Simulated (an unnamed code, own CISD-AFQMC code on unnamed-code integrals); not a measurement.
CH2Si, SMILES `C=[Si]` (excited triplet) (charge 0, multiplicity 3). This triplet is an excited state, 1.69 eV above the relaxed singlet at the level composite: frozen-core CCSD(T) with HF/cc-pVQZ and the correlation energy extrapolated as X^-3 from cc-pVTZ and cc-pVQZ, plus phaseless AFQMC minus CCSD(T) in cc-pVTZ // B3LYP-D3(BJ)/def2-TZVP (unnamed code).

Cartesian coordinates (Å):
```xyz
4

C     -0.1660     0.0004    -0.0562
Si     1.7052    -0.0150    -0.0497
H     -0.7667     0.9102    -0.0738
H     -0.7817    -0.8993    -0.0428
```
Charge 0, spin multiplicity 3.

Frozen-core correlation energies in cc-pVTZ at a geometry from B3LYP-D3(BJ)/def2-TZVP, on an HF energy of -327.88075 Ha (<S^2> = 2.04). Wave-function levels are from the unnamed code, the walk from an own CISD-AFQMC code on the unnamed code integrals (time step 0.005/Ha, trial state from CCSD amplitudes, largest double 0.06).

| level | correlation energy (mHa) |
|---|---|
| MP2 | -217.8 |
| CCSD | -251.6 |
| CCSD(T) | -261.3 |

What correlation energy does phaseless AFQMC give, and where does it lie among these levels?

-262.3 ± 0.2 mHa (one standard error). AFQMC minus each level: MP2 -44.4 mHa, CCSD -10.7 mHa, CCSD(T) -1.0 mHa.
